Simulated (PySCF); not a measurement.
Gas-phase reaction: 2 AlO + 3 Cl2 + Al2H6 → 2 AlCl3.H2O + 2 AlH

Energies from PySCF, thermal terms from the rigid-rotor harmonic-oscillator model, ideal gas at 1 bar. † marks an energy on the PBE0/def2-TZVP geometry and frequencies; other levels use their own. 6-31G* has spherical d functions here. Open shells (unrestricted): AlO (multiplicity 2); the rest are closed-shell singlets. B3LYP is the form with VWN-RPA correlation. Adducts (AlCl3.H2O) have no counterpoise correction, and HF, PBE, BLYP, B3LYP and PBE0 lack dispersion. Al2H6, AlCl3.H2O: computed as isolated molecules; such fragments, hydroxides, amides, oligomers or adducts are transient or little studied in the gas. The harmonic model lacks anharmonicity and excited electronic states, which grow with temperature; levels with a mode under 35 cm⁻¹ are left out. Soft modes under 120 cm⁻¹ make the harmonic entropy rough for AlCl3.H2O.

```tsv
level	ΔE electronic, kJ	ΔH°(298 K), kJ	ΔS°(298 K), J/K	ΔG°(1200 K), kJ
B3LYP/6-31G*	-1630	-1585	-256	-1294
B3LYP/def2-TZVP†	-1581	-1534	-250	-1253
PBE0/def2-QZVP†	-1644	-1598	-250	-1317
PBE0/def2-SVP†	-1781	-1735	-250	-1454
PBE0/def2-TZVP	-1644	-1598	-250	-1317
LDA/def2-TZVP†	-1620	-1573	-250	-1292
```
ΔH° is lowest at PBE0/def2-SVP† and highest at B3LYP/def2-TZVP†. No reference value is set beside these.
